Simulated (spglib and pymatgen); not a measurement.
CaHo2Se4: a form to analyse

```cif
data_CaHo2Se4
_chemical_formula_sum 'Ca1 Ho2 Se4'
_space_group_name_H-M_alt 'P2/m'
_space_group_IT_number 10
_space_group_name_Hall '-P 2y'
_cell_length_a 7.00266
_cell_length_b 4.10742
_cell_length_c 7.18137
_cell_angle_alpha 90.000
_cell_angle_beta 107.957
_cell_angle_gamma 90.000
loop_
_atom_site_label
_atom_site_type_symbol
_atom_site_symmetry_multiplicity
_atom_site_Wyckoff_symbol
_atom_site_fract_x
_atom_site_fract_y
_atom_site_fract_z
_atom_site_occupancy
Ca1 Ca 1 f 0.00000 0.50000 0.50000 1
Ho1 Ho 1 a 0.00000 0.00000 0.00000 1
Ho2 Ho 1 e 0.50000 0.50000 0.00000 1
Se1 Se 2 n 0.24021 0.50000 0.22997 1
Se2 Se 2 m 0.74122 0.00000 0.24034 1
```

**Question.** Treat the ions as point charges Ca +2, Ho +3, Se -2: what are the Madelung potentials and the lattice sum per formula unit?

**Answer.** Ewald energy -155.47 eV per CaHo2Se4 (-15001 kJ/mol). Potentials: Ca (1f) -17.35 V, Ho (1a) -21.79 V, Ho (1e) -22.98 V, Se (2n) 17.26 V, Se (2m) 18.22 V (zero of potential: the cell average). This is the point-charge term alone, without repulsion, polarisation or covalency.

Coordinates from mp-675701 of the Materials Project (computed, not measured). Worked out with spglib and pymatgen to 0.01 Å.
